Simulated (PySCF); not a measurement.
Gas-phase reaction: Al2O + 2 HCl = AlCl2OH + AlH

Computed with PySCF and rigid-rotor harmonic-oscillator thermochemistry at 1 bar. † marks an energy on the PBE0/def2-TZVP geometry and frequencies; other levels use their own. MP2 freezes the core. 6-31G* has spherical d functions here. All species are closed-shell singlets. B3LYP is the form with VWN-RPA correlation. AlCl2OH: computed as isolated molecules; such fragments, hydroxides, amides, oligomers or adducts are transient or little studied in the gas. MP2 isn't extrapolated to the basis-set limit.

| level | ΔH°(298 K), kJ |
|---|---|
| B3LYP/6-31G* | -138 |
| MP2/def2-SVP† | ? |
| MP2/def2-TZVPP† | ? |
| PBE0/def2-QZVP† | -147 |
| PBE0/def2-SVP† | -159 |

### Question
Complete the blanks.

### Answer

- MP2/def2-SVP†, ΔH°(298 K), kJ: -150
- MP2/def2-TZVPP†, ΔH°(298 K), kJ: -152
